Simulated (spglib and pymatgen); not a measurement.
# NdTl in Pm-3m

Space group Pm-3m (No. 221); a = b = c = 3.887 Å, α = β = γ = 90.00°

```
atom  site  symmetry       x       y       z
----  ----  --------  ------  ------  ------
Nd      1a      m-3m  0.0000  0.0000  0.0000
Tl      1b      m-3m  0.5000  0.5000  0.5000
```

Q: Decompose the zone-centre vibrations into irreducible representations and say which are IR or Raman active.

A: Point group m-3m, 2 atoms in the primitive cell, 6 modes. Γ = 2T1u. Acoustic: T1u. IR active: T1u. Raman active: none. Silent: none. (Labels as in phonopy's character tables, standard setting.)

Structure: Materials Project mp-571405, relaxed with DFT. By spglib and pymatgen, symprec 0.01 Å.
